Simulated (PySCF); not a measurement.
Method: PySCF with B3LYP-D3(BJ)/def2-TZVP. Isolated molecules, 0 K electronic values unless said otherwise. One relaxed conformer stands for a flexible species; it need not be the lowest. B3LYP has the VWN-RPA correlation part, as in Gaussian. 

Reference species (SMILES): `C(CC#N)=O` (neutral, multiplicity 1).

```
Property                   Value
----------------------  --------
HOMO–LUMO gap            6.20 eV
LUMO                    -1.97 eV
HOMO                    -8.17 eV
S1 oscillator strength     0.000
```

After one change: the HOMO–LUMO gap goes up by 1.65 eV; the LUMO rises by 1.49 eV; the HOMO decreases by 0.16 eV; the S1 oscillator strength stays essentially unchanged.

Question: What was changed between the two runs? The new species is one of these.
A. `NC(=O)C=O` (O–C–C–O torsion 180°)
B. `O=CO` (O–C–O–H torsion 0°)
C. `CCC=O` (C–C–C–O torsion 124°)
D. `O=CC=S` (O–C–C–S torsion 180°)

Answer: B, `O=CO` (O–C–O–H torsion 0°)
